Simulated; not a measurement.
**A self-consistent single point of Sc2V (Fd-3m, 6 atoms in the cell) with the unnamed code**

Level of theory: PBE (plane waves, PAW; the unnamed code).

Input:

Input for the unnamed code:
```yaml
crystal:
  lattice:
    - [0.000000, 4.372470, 4.372470]
    - [4.372470, 0.000000, 4.372470]
    - [4.372470, 4.372470, 0.000000]
  atoms:
    - { symbol: Sc, position: [0.125000, 0.125000, 0.125000] }
    - { symbol: Sc, position: [0.625000, 0.125000, 0.125000] }
    - { symbol: Sc, position: [0.125000, 0.625000, 0.125000] }
    - { symbol: Sc, position: [0.125000, 0.125000, 0.625000] }
    - { symbol: V, position: [0.750000, 0.750000, 0.750000], spin: 2.0 }
    - { symbol: V, position: [0.500000, 0.500000, 0.500000], spin: 2.0 }
kpoints:
  mp_grid: { grid: [5, 5, 5] }
hamiltonian:
  xc: pbe
  pseudopotentials: { kind: paw }
magnetization:
  spin_polarized: true
scf:
  occupations: { method: methfessel_paxton, width: 0.0073 Ry }
output:
  forces: true
  eigenvalues: true
  stress: true
```

Output (repeated stretches shortened):

```
WARN basis.ecutwfc = 420 eV, the default
WARN dft: RAYON_NUM_THREADS=1 ignored (pool sized by the plan → 1); use --threads N
Pseudopotentials: kind: paw
Pseudopotential: Sc, paw, valence charge 11
Pseudopotential: V, paw, valence charge 13
Crystal: 6 atoms, lattice volume = 167.190 Å³
Basis set: ecut = 420 eV, 3287 PW (Γ), exchange–correlation on 90×90×90 points (8 copies of the dense FFT grid, shifted against one another)
Bands: 45, of which v1, the nominal top of the filled ones, is band 35 counted from 1 (34 counted from 0)
Symmetry: 48 space group operations
Space group: Fd-3m (ITA 227), of the structure as read, at distance tolerance 5.5e-5 Å
Magnetic group: BNS 227.128 (UNI 1630), of the structure as read, at distance tolerance 5.5e-5 Å
k-points: 10 of 125
Initial density: superposition of atomic densities (chi_scale 0.1, normalization cell)
Starting moments: Σ|m| = 4 μB on 2 of 6 sites
Initial wavefunctions: pseudopotential atomic-orbital guess
Eigensolver: davidson
Functional: x = pbe(κ = 0.804, μ = 0.2195149727645171), c = pbe(β = 0.06672455060314922)
SCF iter   1: F=—  HF=-14362.978192 eV  |F-HF|=—  |Δ(HF+E_count)|=         —  Δρ=2.61e-2 (↑1.44e-2 ↓2.61e-2)  dr2=2.46e0  dr2_m=3.79e-1  M=5.814 μB ∫|m|=6.050 μB  β_m=0.30  ethr=3.10e-3  ⟨swp⟩=6.9  Hψ=3312  notcnv=0
Mixer restart at iter 1: flushing history
all-band conjugate gradients solve this SCF's bands
preconditioner: auto → Kerker (q_TF=auto, 2.360 Å⁻¹)
spin=Collinear: Kerker preconditioning applied to the charge; magnetization (m = ρ↑ − ρ↓) channel mixes plain (no charge-response kernel on spin).
SCF iter   2: F=—  HF=-14362.582002 eV  |F-HF|=—  |Δ(HF+E_count)|=   3.96e-1  Δρ=1.97e-2 (↑1.46e-2 ↓1.97e-2)  dr2=1.36e0  dr2_m=3.08e-1  M=5.880 μB ∫|m|=6.199 μB  β_m=0.63  ethr=3.10e-3  ⟨swp⟩=2.1  Hψ=1190  notcnv=0  defer=49
   [... lines left out ...]
SCF iter  12: F=—  HF=-14362.821064 eV  |F-HF|=—  |Δ(HF+E_count)|=   4.63e-5  S|Δr|=    0.00e0  Δρ=1.98e-4 (↑1.98e-4 ↓1.21e-4)  dr2=1.21e-4  dr2_m=1.46e-5  M=7.485 μB ∫|m|=7.717 μB  β_m=0.28  ethr=1.93e-8  ⟨swp⟩=2.3  Hψ=1601  notcnv=0  defer=48
SCF iter  13: F=—  HF=-14362.821071 eV  |F-HF|=—  |Δ(HF+E_count)|=   6.42e-6  S|Δr|=    0.00e0  Δρ=7.43e-5 (↑7.43e-5 ↓3.86e-5)  dr2=8.13e-6  dr2_m=2.16e-6  M=7.489 μB ∫|m|=7.719 μB  β_m=0.71  ethr=1.93e-8  ⟨swp⟩=2.0  Hψ=1560  notcnv=0  defer=48
SCF iter  14: F=—  HF=-14362.821075 eV  |F-HF|=—  |Δ(HF+E_count)|=   4.69e-6  S|Δr|=    0.00e0  Δρ=1.47e-5 (↑1.47e-5 ↓6.74e-6)  dr2=9.18e-7  dr2_m=1.00e-7  M=7.492 μB ∫|m|=7.721 μB  β_m=0.78  ethr=1.16e-8  ⟨swp⟩=2.0  Hψ=1267  notcnv=0  defer=48
SCF iter  15: F=-14362.821075 eV  HF=-14362.821075 eV  |F-HF|=1.07e-8  |Δ(HF+E_count)|=   1.71e-7  S|Δr|=    0.00e0  Δρ=4.22e-6 (↑4.22e-6 ↓3.46e-6)  dr2=3.49e-8  dr2_m=1.62e-8  M=7.493 μB ∫|m|=7.721 μB  ethr=1.43e-10  ⟨swp⟩=7.3  Hψ=3462  notcnv=0
SCF 1 converged in 15 iterations: F = -14362.821075 eV  dr2 = 3.49e-8
WARN: an SCF from antiferromagnetic starting moments (0.00, 0.00, 0.00, 0.00, -2.80, 2.80 Bohr magnetons, atom by atom) was not made, by what the run has read …
Stability not checked (fill_not_monotonic)
SCF converged after 15 iterations
Magnetization: 7.4932 μB (38.7466 up, 31.2534 down)
Absolute magnetization: 7.7600 μB (∫|ρ↑−ρ↓|, with the PAW one-centre terms)
Spin contamination: 0.4800 ħ² per cell (⟨S²⟩ above its minimum at these occupations)
Per-site moments (μB) at R_I (Å): [(0.02534825837885477, 1.2753688148580817), (0.02534825837885522, 1.2753688148580817), (0.02534825837885502, 1.2753688148580817), (0.025348258378854988, 1.2753688148580817), (3.15987562090046, 1.4955024971994189), [...]
Free energy (F): -14362.821075 eV
Harris-Foulkes:  -14362.821075 eV  (|F-HF|=1.07e-8)
Internal energy: -14362.815789 eV  (E = F + TS)
E sigma→0 (E₀):  -14362.819754 eV
Entropy (-TS):   -0.005287 eV (-0.881 meV/atom)
Fermi energy:    7.572577 eV
--- Per-component energies (eV) ---
  E_band       = -1281.930731
  E_kinetic    = 1691.474689
  E_local      = -6463.402914  (includes V_loc(G=0)·N_el)
  E_nonlocal   = 254.024907
  E_hartree    = 2466.899320
  E_xc         = -665.307832
  E_vxc        = -829.849698  (∫ρ·V_xc dr)
  E_paw        = -6053.299302  (= ΣΔE_a)
  E_vpaw       = -867.966960  (= ΣTr[D̂ρ^β])
   [... lines left out ...]
  max |Σ_I F_I| component: 2.89e-19 eV/Å
--- Stress (GPa, compression-positive) ---
       -7.699147       0.000000       0.000000
        0.000000      -7.699147       0.000000
       -0.000000       0.000000      -7.699147
  P = ⅓ Tr σ = -7.6991 GPa (-76.991 kbar)
  The stress holds the Pulay correction. Without it, at fixed plane waves, as pw.x and ABINIT print it: P = -7.7225 GPa
--- Band table (eV; the first three rows and the last of 20) ---
  k-point 0 ↑: bands = ["-57.4857", "-57.4847", "-42.2442", "-42.1698", "-42.1698", "-42.1698", "-31.3254", "-31.3254", "-31.3254", "-31.3200", "-31.3200", "-31.3200", "-21.1212", "-20.9613", "-20.9613", "-20.9613", "-20.9115", "-20.9115", [...]
  k-point 1 ↑: bands = ["-57.4856", "-57.4848", "-42.2391", "-42.1751", "-42.1699", "-42.1699", "-31.3256", "-31.3256", "-31.3253", "-31.3202", "-31.3199", "-31.3199", "-21.0905", "-20.9503", "-20.9492", "-20.9492", "-20.9025", "-20.9025", [...]
  k-point 2 ↑: bands = ["-57.4855", "-57.4849", "-42.2282", "-42.1861", "-42.1699", "-42.1699", "-31.3258", "-31.3258", "-31.3249", "-31.3205", "-31.3196", "-31.3196", "-21.0442", "-20.9370", "-20.9370", "-20.8948", "-20.8616", "-20.8616", [...]
  k-point 9 ↓: bands = ["-54.7737", "-54.7734", "-42.2034", "-42.1846", "-42.1564", "-42.1564", "-28.6364", "-28.6363", "-28.6334", "-28.6315", "-28.6285", "-28.6284", "-20.9986", "-20.9291", "-20.8893", "-20.8540", "-20.8439", "-20.8389", [...]
```

The run converged in 15 iterations.

The starting cell was generated: these elements placed on a structure prototype, without a prior relaxation; it need not be a known phase or ordering of this composition. The magnetic order is the one reached from the typed start; others were not searched systematically. The program warned that, by what it read of turns of the moments, another magnetic order lies lower. With a pressure of about -8 GPa the cell is away from its equilibrium volume at this level. The unnamed code's pressure includes its estimate of the finite-basis (Pulay) stress.
